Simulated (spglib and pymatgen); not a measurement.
The cell below is in an arbitrary setting: basis, origin, orientation and order of atoms are not standard.

```
CELL_PARAMETERS angstrom
      0.00000     7.12925    -4.64162
      0.00000     0.00000    -4.64162
     -7.12925     0.00000     4.64162
ATOMIC_POSITIONS crystal
  Ag 0.98995 0.77012 0.49287
  Ag 0.48995 0.77012 0.99287
  Ho 0.98995 0.06745 0.99287
  Ho 0.48995 0.47279 0.49287
  Te 0.19184 0.15043 0.79098
  Te 0.78806 0.95799 0.19476
  Te 0.28806 0.98603 0.29098
  Te 0.69184 0.98603 0.69476
```

Task: What is the symmetry of this crystal? Give space group, standard cell and sites.

Result: Tetragonal, point group -42m, Pearson symbol tP8; the primitive cell holds 8 atoms. Sites, in one of the equivalent choices of origin:

Space group P-42₁m (No. 113); a = 7.129 Å, b = 7.129 Å, c = 4.642 Å, α = 90.00°, β = 90.00°, γ = 90.00°

```tsv
atom	site	symmetry	x	y	z
Ho	2c	2.mm	0.0000	0.5000	0.2027
Ag	2a	-4..	0.0000	0.0000	0.0000
Te	4e	..m	0.2981	0.2019	0.2841
```

The structure is the DFT-relaxed one (GGA, GGA+U or r2SCAN) of Materials Project entry mp-12904. By spglib and pymatgen, symprec 0.01 Å.
